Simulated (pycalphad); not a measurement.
CALPHAD calculation (pycalphad, COST 507 light-alloy database (1999)), 1 atm. The data set is of 1999 and partly superseded. Amounts are mole fractions of atoms.

Alloy Al-61.9Zn (at.%). At 750 K the liquid holds 64.5 and the fcc solid 26.8 at.% Zn; the final invariant liquid holds 88.4 at.%.

Problem. Use the Scheil equation x_L = x₀ f_L^(k−1) with a constant partition coefficient to estimate the liquid left at the invariant point, and compare with a stepwise Scheil-Gulliver run on the full database.

Solution. k = 0.42, so f_L = (88.4/61.9)^(1/(k − 1)) ≈ 0.54. The stepwise run (steps of 2 K), in which k changes along the path, leaves 0.41 at 654 K.
